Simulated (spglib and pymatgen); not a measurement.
## SrCaTbBiO₆: one structure

An unreduced description of a crystal follows.

```yaml
crystal:
  lattice:
    - [5.89563, 0.00335, 8.41715]
    - [0.03890, 6.04220, 8.41715]
    - [5.88149, -6.03550, 8.41715]
  atoms:
    - { symbol: Bi, position: [0.47743, 0.35848, 0.05516] }
    - { symbol: Bi, position: [0.47743, 0.35848, 0.55516] }
    - { symbol: Ca, position: [0.20473, 0.09618, 0.84166] }
    - { symbol: Ca, position: [0.75013, 0.62078, 0.26866] }
    - { symbol: O, position: [0.37253, 0.50258, 0.75806] }
    - { symbol: O, position: [0.44533, 0.23698, 0.96736] }
    - { symbol: O, position: [0.75023, 0.60298, 0.59216] }
    - { symbol: O, position: [0.01273, 0.71848, 0.22366] }
    - { symbol: O, position: [0.64113, 0.70388, 0.09656] }
    - { symbol: O, position: [0.31373, 0.01308, 0.01376] }
    - { symbol: O, position: [0.94213, 0.99848, 0.88666] }
    - { symbol: O, position: [0.33973, 0.60688, 0.50746] }
    - { symbol: O, position: [0.20463, 0.11398, 0.51816] }
    - { symbol: O, position: [0.50953, 0.47998, 0.14296] }
    - { symbol: O, position: [0.58233, 0.21438, 0.35226] }
    - { symbol: O, position: [0.61513, 0.11008, 0.60286] }
    - { symbol: Sr, position: [0.30083, 0.09708, 0.24316] }
    - { symbol: Sr, position: [0.65403, 0.61988, 0.86716] }
    - { symbol: Tb, position: [0.97743, 0.85848, 0.55516] }
    - { symbol: Tb, position: [0.97743, 0.85848, 0.05516] }
```

### Question
Find the space group, the conventional cell and the occupied Wyckoff positions.

### Answer
Triclinic, point group -1, Pearson symbol aP20; the primitive cell holds 20 atoms. Sites, in one of the equivalent choices of origin:

Space group P-1 (No. 2); a = 5.871 Å, b = 6.039 Å, c = 8.417 Å, α = 89.98°, β = 89.83°, γ = 89.87°

```csv
atom,site,symmetry,x,y,z
Sr,2i,1,0.5114,0.5506,0.2500
Ca,2i,1,0.9862,0.0488,0.2485
Tb,1d,-1,0.5000,0.0000,0.0000
Tb,1g,-1,0.0000,0.5000,0.5000
Bi,1c,-1,0.0000,0.5000,0.0000
Bi,1f,-1,0.5000,0.0000,0.5000
O,2i,1,0.1854,0.2039,0.9370
O,2i,1,0.6902,0.2925,0.4457
O,2i,1,0.7051,0.3040,0.0505
O,2i,1,0.2038,0.1915,0.5638
O,2i,1,0.6199,0.0337,0.7414
O,2i,1,0.0980,0.4412,0.2421
```

Coordinates from mp-1520398 of the Materials Project (computed, not measured). Analysis: spglib and pymatgen, 0.01 Å.
